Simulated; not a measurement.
# Changing one interface of NiSi2/ZnS/NiSi2, part 4 of 6

What does a monolayer at the interface do to tunnelling in NiSi2/ZnS/NiSi2? Both electrodes are NiSi2 fluorite(111) turned by 180 degrees (type B); the barrier is ZnS wurtzite(0001) (whole bilayers). In the first transport cell, after relaxation, the nearest pair of electrode and barrier is Si–S at 2.34 Å, along the normal, at the lower face and Si–Zn at 2.47 Å, along the normal, at the upper one. Added layers are forced onto the same net, whatever their own spacing. All share a net of side 3.85 Å, which strains the lower electrode by +0.3 % and the barrier by +0.0 %, against typed lattice constants near PBE's. The first steps treat the bulk electrodes alone.

PBE DFT, plane waves, PAW files (the session's first sound run).

So far, transmission at the Fermi level (a spin, zone mean): step 4 (the open system: T(E), inserted clean, atomic planes in the barrier 4) 0.0236; step 5 (conductance on a fine mesh, inserted clean, atomic planes in the barrier 4) 0.0323.

## 6. Relaxation, 14 atoms, inserted 2 monolayer of Ru at the left face

This step: PBE DFT, plane waves, PAW files.

System of this step: NiSi2/2 monolayer of Ru/ZnS/NiSi2. The cell holds 14 atoms: 6 Si, 2 Ni, 2 Ru, 2 S and 2 Zn. Cell: a = 3.850 Å, b = 3.850 Å, c = 34.619 Å, α = 90.0°, β = 90.0°, γ = 120.0°. Vacuum lies along c.

The new interface needs a relaxation of its own, since bond lengths at the faces set the dipole and the overlap. A short slab in vacuum serves: only the barrier and the layers next to it are taken over, and later cells can add or drop layers in the barrier's middle. The dipole correction removes the field that unlike faces would set up across the vacuum.

input.yaml

```yaml
crystal:
  lattice:
    - [3.85, 0.0, 0.0]
    - [-1.925, 3.3341978046, 0.0]
    - [0.0, 0.0, 34.6185811575]
  atoms:
    - { symbol: Si, position: [0.66666667, 0.33333333, 0.2310897712] }
    - { symbol: Si, position: [0.0, 0.0, 0.2762831608] }
    - { symbol: Ni, position: [0.66666667, 0.33333333, 0.2988798556] }
    - { symbol: Si, position: [0.33333333, 0.66666667, 0.3214765504] }
    - { symbol: Ru, position: [0.66666667, 0.33333333, 0.3615396325] }
    - { symbol: Ru, position: [0.33333333, 0.66666667, 0.4222700243] }
    - { symbol: S, position: [0.33333333, 0.66666667, 0.4962187511] }
    - { symbol: Zn, position: [0.66666667, 0.33333333, 0.5186382142] }
    - { symbol: S, position: [0.66666667, 0.33333333, 0.5873547797] }
    - { symbol: Zn, position: [0.33333333, 0.66666667, 0.6097742427] }
    - { symbol: Si, position: [0.33333333, 0.66666667, 0.6785234496] }
    - { symbol: Ni, position: [0.0, 0.0, 0.7011201444] }
    - { symbol: Si, position: [0.66666667, 0.33333333, 0.7237168392] }
    - { symbol: Si, position: [0.0, 0.0, 0.7689102288] }
kpoints:
  mp_grid: { grid: [8, 8, 1] }
scf:
  occupations: { method: fermi_dirac, width: 0.1 }
  max_iter: 150
hamiltonian:
  xc: pbe
efield:
  axis: 3
  dipole_correction: true
relax:
  f_tol: 0.04
  max_steps: 60
output:
  forces: true
```

Command:

```
$ dft run input.yaml --threads 8 --pin off --max-ram 24576MiB --backend cpu --events-out ev --progress --plain --runs-dir out
```

Numbers of over 12 decimals in the logs are rounded to 6 here.

What it wrote:

```text
[...]
Crystal: 14 atoms, lattice volume = 444.387 Å³
Basis set: ecut = 420 eV, 8695 PW (Γ), exchange–correlation on 54×54×480 points (8 copies of the dense FFT grid, shifted against one another)
Bands: 78, of which v1, the nominal top of the filled ones, is band 64 counted from 1 (63 counted from 0)
Symmetry: 6 space group operations
[...]
k-points: 10 of 64 (time reversal used)
[...]
SCF iter   1: F=—  HF=-35689.951305 eV  |F-HF|=—  |Δ(HF+E_count)|=         —  Δρ=1.24e-2  dr2=2.48e1  ethr=1.77e-3  p=0.006 e·Å  D=2.36e-3 V/Å  ΔV_dip=-0.08 eV  dr2_dipole=1.52e1  V_vac-E_F(+/−)=4.81/4.90 eV  ⟨swp⟩=8.2  Hψ=3660  notcnv=0  defer=4
[...]
SCF iter   7: F=-35689.792740 eV  HF=-35689.792743 eV  |F-HF|=2.78e-6  |Δ(HF+E_count)|=   1.32e-5  Δρ=5.80e-5  dr2=2.39e-5  ethr=3.12e-8  p=0.026 e·Å  D=1.04e-2 V/Å  ΔV_dip=-0.36 eV  dr2_dipole=1.40e-6  V_vac-E_F(+/−)=4.90/5.26 eV  ⟨swp⟩=3.9  Hψ=3400  notcnv=0
SCF 1 converged in 7 iterations: F = -35689.792740 eV  dr2 = 2.39e-5
[...]
relax step   1: F+E_penalty+E_count = -35689.79273995 eV  Δ(F+E_penalty+E_count) = +0.000e0 eV  max|allowed force component| = 5.443e0 eV/Å  Δτ_max = 0.0000 Å  (7 SCF iters, dr2 threshold 4.00e-5 eV, accepted)
[...]
SCF iter   1: F=—  HF=-35691.333696 eV  |F-HF|=—  |Δ(HF+E_count)|=         —  Δρ=8.70e-3  dr2=3.47e-1  ethr=2.13e-4  p=0.026 e·Å  D=1.04e-2 V/Å  ΔV_dip=-0.36 eV  dr2_dipole=9.26e-2  V_vac-E_F(+/−)=4.89/5.25 eV  ⟨swp⟩=1.8  Hψ=2852  notcnv=0  defer=9
[...]
eigensolver tolerance schedule calibrated: the retry pair's looser diagonalisation under-reported the residual by θ = 0.22 (0.19/decade); ethr = c·dr2/N_el runs at the constant in force after the calibration composes with the one it found (an armed cap, an earlier calibration), c = 2.9e-2
[...]
SCF iter   2: F=—  HF=-35691.327755 eV  |F-HF|=—  |Δ(HF+E_count)|=   5.94e-3  Δρ=3.20e-3  dr2=4.35e-2  ethr=7.88e-5  p=0.022 e·Å  D=8.78e-3 V/Å  ΔV_dip=-0.30 eV  dr2_dipole=5.83e-3  V_vac-E_F(+/−)=4.88/5.19 eV  ⟨swp⟩=2.3  Hψ=1534  notcnv=0  defer=10
[...]
SCF iter   7: F=-35691.319853 eV  HF=-35691.319939 eV  |F-HF|=8.65e-5  |Δ(HF+E_count)|=   1.77e-5  Δρ=8.07e-5  dr2=7.65e-5  ethr=2.27e-8  p=0.022 e·Å  D=9.03e-3 V/Å  ΔV_dip=-0.31 eV  dr2_dipole=1.64e-5  V_vac-E_F(+/−)=4.90/5.21 eV  ⟨swp⟩=3.2  Hψ=3106  notcnv=0
SCF 2 converged in 7 iterations: F = -35691.319853 eV  dr2 = 7.65e-5
[...]
relax step   2: F+E_penalty+E_count = -35691.31985255 eV  Δ(F+E_penalty+E_count) = -1.527e0 eV  max|allowed force component| = 3.202e0 eV/Å  Δτ_max = 0.1940 Å  (7 SCF iters, dr2 threshold 1.00e-4 eV, accepted)
[...]
SCF iter   7: F=-35692.529042 eV  HF=-35692.529082 eV  |F-HF|=3.99e-5  |Δ(HF+E_count)|=   7.75e-6  Δρ=7.90e-5  dr2=5.06e-5  ethr=7.81e-8  p=0.015 e·Å  D=6.24e-3 V/Å  ΔV_dip=-0.22 eV  dr2_dipole=5.60e-8  V_vac-E_F(+/−)=4.91/5.12 eV  ⟨swp⟩=3.5  Hψ=3204  notcnv=0
SCF 3 converged in 7 iterations: F = -35692.529042 eV  dr2 = 5.06e-5
relax step   3: F+E_penalty+E_count = -35692.52904193 eV  Δ(F+E_penalty+E_count) = -1.209e0 eV  max|allowed force component| = 2.035e0 eV/Å  Δτ_max = 0.1944 Å  (7 SCF iters, dr2 threshold 1.00e-4 eV, accepted)
[...]
relax step   4: F+E_penalty+E_count = -35693.36394921 eV  Δ(F+E_penalty+E_count) = -8.349e-1 eV  max|allowed force component| = 1.113e0 eV/Å  Δτ_max = 0.1973 Å  (7 SCF iters, dr2 threshold 1.00e-4 eV, accepted)
[...]
relax step   5: F+E_penalty+E_count = -35693.81786155 eV  Δ(F+E_penalty+E_count) = -4.539e-1 eV  max|allowed force component| = 9.403e-1 eV/Å  Δτ_max = 0.2000 Å  (8 SCF iters, dr2 threshold 1.00e-4 eV, accepted)
[...]
relax step   6: F+E_penalty+E_count = -35694.05439710 eV  Δ(F+E_penalty+E_count) = -2.365e-1 eV  max|allowed force component| = 1.171e0 eV/Å  Δτ_max = 0.1946 Å  (8 SCF iters, dr2 threshold 1.00e-4 eV, accepted)
[...]
relax step   7: F+E_penalty+E_count = -35694.17696793 eV  Δ(F+E_penalty+E_count) = -1.226e-1 eV  max|allowed force component| = 3.087e-1 eV/Å  Δτ_max = 0.1494 Å  (8 SCF iters, dr2 threshold 1.00e-4 eV, accepted)
[...]
relax step   8: F+E_penalty+E_count = -35694.19336166 eV  Δ(F+E_penalty+E_count) = -1.639e-2 eV  max|allowed force component| = 1.405e-1 eV/Å  Δτ_max = 0.0754 Å  (8 SCF iters, dr2 threshold 6.62e-6 eV, accepted)
[...]
relax step   9: F+E_penalty+E_count = -35694.19619708 eV  Δ(F+E_penalty+E_count) = -2.835e-3 eV  max|allowed force component| = 5.516e-2 eV/Å  Δτ_max = 0.0148 Å  (9 SCF iters, accepted)
SCF iter   1: F=—  HF=-35694.196548 eV  |F-HF|=—  |Δ(HF+E_count)|=         —  Δρ=1.94e-4  dr2=6.61e-4  ethr=2.89e-6  p=0.011 e·Å  D=4.65e-3 V/Å  ΔV_dip=-0.16 eV  dr2_dipole=4.06e-4  V_vac-E_F(+/−)=4.86/5.03 eV  ⟨swp⟩=2.0  Hψ=1590  notcnv=0  defer=7
[...]
SCF iter   7: F=-35694.196532 eV  HF=-35694.196532 eV  |F-HF|=7.65e-8  |Δ(HF+E_count)|=   4.16e-8  Δρ=4.50e-6  dr2=8.95e-8  ethr=7.81e-11  p=0.011 e·Å  D=4.68e-3 V/Å  ΔV_dip=-0.16 eV  dr2_dipole=1.14e-8  V_vac-E_F(+/−)=4.86/5.03 eV  ⟨swp⟩=4.8  Hψ=2805  notcnv=0
SCF 10 converged in 7 iterations: F = -35694.196532 eV  dr2 = 8.95e-8
relax step  10: F+E_penalty+E_count = -35694.19653172 eV  Δ(F+E_penalty+E_count) = -3.346e-4 eV  max|allowed force component| = 9.641e-3 eV/Å  Δτ_max = 0.0089 Å  (7 SCF iters, accepted)
SCF converged after 7 iterations
Free energy (F): -35694.196532 eV
[...]
Internal energy: -35694.009912 eV  (E = F + TS)
E sigma→0 (E₀):  -35694.103222 eV
Entropy (-TS):   -0.186620 eV (-13.330 meV/atom)
Fermi energy:    3.151920 eV
Dipole field:    D = 0.004579 V/Å  (p = 0.011246 e·Å, saw-weighted, corrected)
Work function:   Φ+ = 4.8665 eV   Φ− = 5.0250 eV
[...]
--- Forces (eV/Å), atoms counted from 1 ---
  atom   1  Si    -0.00000000     0.00000000     0.00306628
  atom   2  Si    -0.00000000    -0.00000000    -0.00104478
  atom   3  Ni     0.00000000     0.00000000     0.00023410
  atom   4  Si     0.00000000     0.00000000     0.00148071
  atom   5  Ru    -0.00000000     0.00000000    -0.00345595
  atom   6  Ru     0.00000000    -0.00000000     0.00859112
  atom   7  S      0.00000000     0.00000000    -0.00856931
  atom   8  Zn     0.00000000    -0.00000000    -0.00452515
  atom   9  S      0.00000000    -0.00000000    -0.00050269
  atom  10  Zn     0.00000000     0.00000000     0.00963535
  atom  11  Si     0.00000000     0.00000000    -0.00516636
  atom  12  Ni     0.00000000     0.00000000    -0.00026803
  atom  13  Si     0.00000000     0.00000000    -0.00119469
  atom  14  Si     0.00000000    -0.00000000     0.00164289
  max |Σ_I F_I| component: 7.65e-5 eV/Å
--- Relaxed structure (10 steps of the walk, 10 accepted, 0 SCFs on fresh bases) ---
  F+E_penalty+E_count = -35694.19653172 eV   max|allowed force component| = 9.641e-3 eV/Å
  atoms:
    - { symbol: Si, position: [0.666667, 0.333333, 0.251600] }
    - { symbol: Si, position: [1.4332002463008642e-17, 1.2498228780796022e-17, 0.288172] }
    - { symbol: Ni, position: [0.666667, 0.333333, 0.318936] }
    - { symbol: Si, position: [0.333333, 0.666667, 0.342855] }
    - { symbol: Ru, position: [0.666667, 0.333333, 0.390202] }
    - { symbol: Ru, position: [0.333333, 0.666667, 0.413787] }
    - { symbol: S, position: [0.333333, 0.666667, 0.482950] }
    - { symbol: Zn, position: [0.666667, 0.333333, 0.506003] }
    - { symbol: S, position: [0.666667, 0.333333, 0.574058] }
    - { symbol: Zn, position: [0.333333, 0.666667, 0.597477] }
    - { symbol: Si, position: [0.333333, 0.666667, 0.669119] }
    - { symbol: Ni, position: [-2.1328209486383624e-17, 3.502442241617466e-18, 0.689597] }
    - { symbol: Si, position: [0.666667, 0.333333, 0.715432] }
    - { symbol: Si, position: [-2.404022823586148e-17, 2.8182976326292857e-18, 0.755607] }
```

The job ended after 43 s (8 threads of Arm Neoverse V2, shared host; peak memory 1.7 GiB; 5.4 min of CPU time).

Step by step:

```tsv
step	energy less that of the first step (eV)	largest force component (eV/Å)
1	0.0000	5.4431
2	-1.5271	3.2016
3	-2.7363	2.0350
4	-3.5712	1.1133
5	-4.0251	0.9403
6	-4.2617	1.1713
7	-4.3842	0.3087
8	-4.4006	0.1405
9	-4.4035	0.0552
10	-4.4038	0.0096
```

The run keeps the 6 symmetry operations that it works with, so distortions that break them were not tested.

The atoms that moved most (Å):

```tsv
atom	dx	dy	dz	length
Ru5	0.000	0.000	0.992	0.992
Si4	0.000	0.000	0.740	0.740
Si1	0.000	0.000	0.710	0.710
Ni3	0.000	0.000	0.694	0.694
Si14	0.000	0.000	-0.461	0.461
S9	0.000	0.000	-0.460	0.460
S7	0.000	0.000	-0.459	0.459
Zn8	0.000	0.000	-0.437	0.437
```

Numbers from this step:

| Property | Result |
| --- | --- |
| free energy | -35694.1965 eV |
| Fermi energy | 3.152 eV |
| work function, upper face | 4.866 eV |
| work function, lower face | 5.025 eV |
| dipole moment | 0.01125 e·Å |
| dipole field | 0.004579 V/Å |

The largest force component on a free atom ends at 0.0096 eV/Å. The work functions of the outer faces are 5.03 and 4.87 eV.

(Part 4 of 6 ends here.)

[Logs are printed without paths, hosts, clocks, repeated set-up lines and the standing remarks that a program may print on its own settings, such as how far it seeks lower states.]

[Hosts, paths, dates, database ids (printed as entryN), source tags and the programs' standing remarks are cut or masked in the printed files.]
